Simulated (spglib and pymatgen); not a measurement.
Zr₄FeCo structure problem

Space group I422 (No. 97); a = b = 6.288 Å, c = 5.683 Å, α = β = γ = 90.00°

```
atom  site  symmetry       x       y       z
----  ----  --------  ------  ------  ------
Zr      8j       ..2  0.3230  0.1770  0.2500
Fe      2b       422  0.0000  0.0000  0.5000
Co      2a       422  0.0000  0.0000  0.0000
```

### Question
Compute the powder pattern for Co Kα radiation (λ = 1.79026 Å).

### Answer
Simulated powder pattern, Co Kα, λ = 1.79026 Å (kinematic, ideal powder, no thermal factors, no anomalous dispersion; the 30 strongest lines at most, above 1 %, up to 2θ = 90°):

```tsv
2θ (°)	I/Imax (%)	hkl
23.23	4.2	(110)
33.08	7.0	(200)
36.73	16	(002)
41.61	100	(211)
43.91	23	(112)
47.49	16	(220)
50.25	50	(202)
53.51	27	(310)
64.95	1.3	(321)
69.47	22	(213)
74.31	3.9	(330)
74.85	27	(411)
78.11	6.9	(004)
79.08	3.4	(420)
81.20	4.8	(402)
85.87	21	(332)
87.48	1.2	(204)
```

Structure: Materials Project mp-1215368, relaxed with DFT. Analysis: spglib and pymatgen, 0.01 Å.
